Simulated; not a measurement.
**Cost against accuracy: kpoints.mp_grid.grid for RbBr (P4/nmm, 4 atoms in the cell)**

```yaml
crystal:
  lattice:
    - [5.52079, 0.00000, 0.00000]
    - [0.00000, 5.52079, 0.00000]
    - [0.00000, 0.00000, 6.95665]
  atoms:
    - { symbol: Rb, position: [0.50000, 0.00000, 0.23680] }
    - { symbol: Rb, position: [0.00000, 0.50000, 0.76320] }
    - { symbol: Br, position: [0.00000, 0.00000, 0.00000] }
    - { symbol: Br, position: [0.50000, 0.50000, 0.00000] }
```

Computed with PBE (plane waves, PAW).

Base settings: basis.ecutwfc = 420 eV; kpoints.mp_grid.grid = 4 4 4; hamiltonian.xc = pbe; hamiltonian.pseudopotentials = {kind: paw} (the program's default PAW files); scf.occupations.method = fermi_dirac; scf.occupations.width = 0.136 eV.

Misses are taken against the tightest run, 15 15 12, which need not be fully converged itself. The energy is the free energy per atom.

The count of work is k-points × plane waves × bands × iterations; it is no time, and leaves out set-up, grids and terms that scale otherwise. 

The starting cell was generated: these elements placed on a structure prototype, without a prior relaxation; it need not be a known phase or ordering of this composition.

The runs (kpoints.mp_grid.grid): 1 1 1 | 2 2 2 | 3 3 2 | 3 3 3 | 4 4 3 | 4 4 4 | 5 5 4 | 6 6 5 | 7 7 6 | 8 8 7 | 10 10 8 | 12 12 10 | 15 15 12.

### Question
Which is the coarsest setting among those run that, with all tighter ones, holds the energy within 2 meV/atom of the reference, and what does it save?

### Answer
3 3 2, off by 0.18 meV/atom; it needs 0.024 of the reference's count of work.

### Question
What does the step from 2 2 2 to 5 5 4 buy?

### Answer
It takes the miss in the energy from 4.5 to 0.00 meV/atom, for 3.0 times the count of work.

```tsv
kpoints.mp_grid.grid	energy less reference (meV/atom)	largest difference in the force on any atom (eV/Å)	count of work / reference
1 1 1	78.21	0.219	0.0040
2 2 2	4.49	0.002	0.024
3 3 2	0.18	0.001	0.024
3 3 3	0.07	0.000	0.024
4 4 3	0.01	0.000	0.048
4 4 4	0.01	0.000	0.071
5 5 4	0.00	0.000	0.071
6 6 5	0.00	0.000	0.12
7 7 6	0.00	0.000	0.16
8 8 7	0.00	0.000	0.24
10 10 8	0.00	0.000	0.42
12 12 10	0.00	0.000	0.67
15 15 12	0.00	0.000	1.0
```

Keys are those of the program.
